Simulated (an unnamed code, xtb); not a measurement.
One start, two levels: [Ga(Me)2(NH3)]+, reference geometry (rough xTB geometry).

```xyz
13

Ga    -0.4231     0.1847     0.2109
C     -1.4876     0.6597    -1.4594
H     -0.8897     1.3158    -2.0949
H     -2.4122     1.1694    -1.1819
H     -1.7324    -0.2544    -2.0055
C     -0.0429    -0.0230     2.1996
H      0.7917    -0.7112     2.3395
H     -0.9283    -0.4163     2.7032
H      0.2048     0.9482     2.6357
N      1.4862    -0.6130    -0.7190
H      1.4367    -1.6199    -0.8893
H      2.3002    -0.4613    -0.1193
H      1.6966    -0.1789    -1.6197
```
Charge +1, spin multiplicity 1.

With GFN2-xTB (xtb) the first stationary point (minimum) lies 0.37 kcal/mol below the start; the intended bonds are there, in a shape that is T-shaped, trans C/C; point group C1.

Problem. What does B3LYP (VWN5)/def2-TZVP, restricted in the unnamed code give from the same start?

Solution. The same connectivity: the first stationary point (minimum) lies 3.90 kcal/mol below the start; the intended bonds are there, in a shape that is planar with angles of 105°, 105° and 150°; point group C1.
Bonds (Å): Ga1–C2 1.946, Ga1–C6 1.946, Ga1–N10 2.145, C2–H3 1.092, C2–H4 1.089, C2–H5 1.092, C6–H7 1.092, C6–H8 1.089, C6–H9 1.092, N10–H11 1.021, N10–H12 1.020, N10–H13 1.019; angles (°): C2–Ga1–C6 149.8, C2–Ga1–N10 105.1, C6–Ga1–N10 105.0, Ga1–C2–H3 110.0, Ga1–C2–H4 110.5, Ga1–C2–H5 110.2, H3–C2–H4 108.8, H3–C2–H5 108.4, H4–C2–H5 109.0, Ga1–C6–H7 110.3, Ga1–C6–H8 110.4, Ga1–C6–H9 110.0, H7–C6–H8 109.0, H7–C6–H9 108.4 (the first ones only).  Bonds are judged by distance (1.2 times the sum of covalent radii, 1.32 for bridging hydrogen, 1.5 where pieces are held stiffly; atoms across a flat four-ring of two O, N, S or halogen bridges, and doubly bridged s-block atoms, are not joined).
